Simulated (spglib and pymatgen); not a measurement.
```cif
data_Cr2Fe4Li6O12
_chemical_formula_sum 'Li6 Cr2 Fe4 O12'
_space_group_name_H-M_alt 'C2/m'
_space_group_IT_number 12
_space_group_name_Hall '-C 2y'
_cell_length_a 13.03721
_cell_length_b 2.98325
_cell_length_c 5.98646
_cell_angle_alpha 90.000
_cell_angle_beta 103.576
_cell_angle_gamma 90.000
loop_
_atom_site_label
_atom_site_type_symbol
_atom_site_symmetry_multiplicity
_atom_site_Wyckoff_symbol
_atom_site_fract_x
_atom_site_fract_y
_atom_site_fract_z
_atom_site_occupancy
Li1 Li 2 a 0.00000 0.00000 0.00000 1
Li2 Li 4 i 0.16576 0.50000 0.33385 1
Cr1 Cr 2 c 0.50000 0.50000 0.50000 1
Fe1 Fe 4 i 0.33331 0.00000 0.16710 1
O1 O 4 i 0.16096 0.00000 0.59509 1
O2 O 4 i 0.17122 0.00000 0.07174 1
O3 O 4 i 0.49493 0.00000 0.26517 1
```

### Question
Describe the stacking of atomic layers parallel to (110) and the surface mesh of an ideal cut.

### Answer
Surface mesh 5.986 Å × 6.687 Å, angle 103.2°, area 38.97 Å². The stacking repeats (up to a lateral shift) every 2.904 Å. Layers (atoms within 0.1 Å grouped), per mesh:

```json
[
 {"layer": "1", "height (Å)": "0.01", "atoms": "O2", "formal charge": "-4", "gap to next (Å)": "0.48"},
 {"layer": "2", "height (Å)": "0.50", "atoms": "Li Cr", "formal charge": "+4", "gap to next (Å)": "0.48"},
 {"layer": "3", "height (Å)": "0.98", "atoms": "O2", "formal charge": "-4", "gap to next (Å)": "0.49"},
 {"layer": "4", "height (Å)": "1.47", "atoms": "Fe Li", "formal charge": "+4", "gap to next (Å)": "0.48"},
 {"layer": "5", "height (Å)": "1.95", "atoms": "O2", "formal charge": "-4", "gap to next (Å)": "0.48"},
 {"layer": "6", "height (Å)": "2.43", "atoms": "Li Fe", "formal charge": "+4", "gap to next (Å)": "0.49"}
]
```

With formal charges Li +1, Cr +3, Fe +3, O -2: every repeat unit of whole layers carries a dipole, Tasker type III (polar); the ideal cut needs charge compensation.

Structure: Materials Project mp-756692, relaxed with DFT. (spglib and pymatgen; tolerance 0.01 Å.)
